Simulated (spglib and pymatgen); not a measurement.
```cif
data_Pd24Y18
_chemical_formula_sum 'Y18 Pd24'
_space_group_name_H-M_alt 'R-3 :H'
_space_group_IT_number 148
_space_group_name_Hall '-R 3'
_cell_length_a 13.21422
_cell_length_b 13.21422
_cell_length_c 5.72939
_cell_angle_alpha 90.000
_cell_angle_beta 90.000
_cell_angle_gamma 120.000
loop_
_atom_site_label
_atom_site_type_symbol
_atom_site_symmetry_multiplicity
_atom_site_Wyckoff_symbol
_atom_site_fract_x
_atom_site_fract_y
_atom_site_fract_z
_atom_site_occupancy
Y1 Y 18 f 0.04113 0.21004 0.23692 1
Pd1 Pd 3 a 0.00000 0.00000 0.00000 1
Pd2 Pd 3 b 0.00000 0.00000 0.50000 1
Pd3 Pd 18 f 0.39555 0.11493 0.05515 1
```

Question: Compute the powder pattern for Cu Kα radiation (λ = 1.54184 Å).

Answer: Simulated powder pattern, Cu Kα, λ = 1.54184 Å (kinematic, ideal powder, no thermal factors, no anomalous dispersion; the 30 strongest lines at most, above 1 %, up to 2θ = 90°):

| 2θ (°) | d (Å) | I/Imax (%) | hkl |
|---|---|---|---|
| 32.21 | 2.779 | 6.8 | (0 1 -1 2) |
| 32.24 | 2.776 | 23 | (4 -3 -1 1)+(1 3 -4 1) |
| 35.03 | 2.562 | 14 | (2 0 -2 2) |
| 35.06 | 2.560 | 5.4 | (4 0 -4 1) |
| 35.96 | 2.497 | 100 | (1 4 -5 0)+(4 1 -5 0) |
| 37.66 | 2.388 | 74 | (3 -2 -1 2)+(1 2 -3 2) |
| 37.69 | 2.387 | 19 | (3 2 -5 1)+(5 -2 -3 1) |
| 42.51 | 2.127 | 18 | (3 1 -4 2)+(4 -1 -3 2) |
| 44.79 | 2.023 | 5.7 | (2 4 -6 1)+(6 -4 -2 1) |
| 46.94 | 1.936 | 8.1 | (5 -3 -2 2)+(2 3 -5 2) |
| 46.97 | 1.935 | 6.0 | (5 1 -6 1)+(6 -1 -5 1) |
| 51.10 | 1.787 | 10 | (7 -3 -4 1)+(4 3 -7 1) |
| 53.06 | 1.726 | 15 | (4 2 -6 2) |
| 54.98 | 1.670 | 4.7 | (6 -5 -1 2)+(1 5 -6 2) |
| 55.58 | 1.653 | 4.0 | (2 2 -4 3)+(4 -2 -2 3) |
| 64.65 | 1.442 | 6.8 | (6 3 -9 0)+(3 6 -9 0) |
| 65.70 | 1.421 | 6.4 | (1 0 -1 4) |
| 65.77 | 1.420 | 12 | (8 -3 -5 2)+(0 7 -7 2) |
| 65.79 | 1.420 | 8.8 | (9 -4 -5 1)+(5 4 -9 1) |
| 67.49 | 1.388 | 6.4 | (0 8 -8 1) |
| 69.67 | 1.350 | 5.1 | (6 0 -6 3)+(0 6 -6 3) |
| 71.33 | 1.322 | 6.1 | (7 -5 -2 3)+(2 5 -7 3) |
| 72.38 | 1.306 | 4.7 | (1 3 -4 4)+(4 -3 -1 4) |
| 72.45 | 1.305 | 5.1 | (4 5 -9 2)+(9 -5 -4 2) |
| 72.47 | 1.304 | 6.1 | (8 1 -9 1)+(9 -1 -8 1) |
| 74.10 | 1.280 | 3.9 | (4 6 -10 1)+(10 -6 -4 1) |
| 75.63 | 1.257 | 4.1 | (5 -2 -3 4)+(3 2 -5 4) |
| 80.42 | 1.194 | 3.9 | (2 4 -6 4)+(6 -4 -2 4) |
| 80.98 | 1.187 | 5.0 | (8 -7 -1 3)+(7 1 -8 3) |
| 84.13 | 1.151 | 4.7 | (3 6 -9 3)+(9 -3 -6 3) |

The structure is the DFT-relaxed one (GGA, GGA+U or r2SCAN) of Materials Project entry mp-1104019. (spglib and pymatgen; tolerance 0.01 Å.)
